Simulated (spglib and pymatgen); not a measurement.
**KPH$_{2}$O$_{4}$ in Fdd2**

```cif
data_H16K8O32P8
_chemical_formula_sum 'K8 H16 P8 O32'
_space_group_name_H-M_alt 'Fdd2'
_space_group_IT_number 43
_space_group_name_Hall 'F 2 -2d'
_cell_length_a 10.47958
_cell_length_b 10.50568
_cell_length_c 6.88295
_cell_angle_alpha 90.000
_cell_angle_beta 90.000
_cell_angle_gamma 90.000
loop_
_atom_site_label
_atom_site_type_symbol
_atom_site_symmetry_multiplicity
_atom_site_Wyckoff_symbol
_atom_site_fract_x
_atom_site_fract_y
_atom_site_fract_z
_atom_site_occupancy
K1 K 8 a 0.25000 0.25000 0.00166 1
H1 H 16 b 0.18580 0.03593 0.37044 1
P1 P 8 a 0.00000 0.00000 0.23449 1
O1 O 16 b 0.03396 0.11661 0.11772 1
O2 O 16 b 0.13491 0.21623 0.62222 1
```

Task: What layers does a cut along (110) meet, and what is the surface unit cell?

Result: Surface mesh 6.883 Å × 7.419 Å, angle 90.0°, area 51.07 Å². The stacking repeats (up to a lateral shift) every 3.710 Å. Layers (atoms within 0.1 Å grouped), per mesh:

| layer | height (Å) | atoms | gap to next (Å) |
|---|---|---|---|
| 1 | 0.00 | K2 P2 | 0.61 |
| 2 | 0.61 | O2 | 0.50 |
| 3 | 1.11 | O2 H | 0.53 |
| 4 | 1.65 | H | 0.42 |
| 5 | 2.06 | H | 0.53 |
| 6 | 2.60 | O2 H | 0.50 |
| 7 | 3.10 | O2 | 0.61 |

Coordinates from mp-23959 of the Materials Project (computed, not measured). (spglib and pymatgen; tolerance 0.01 Å.)
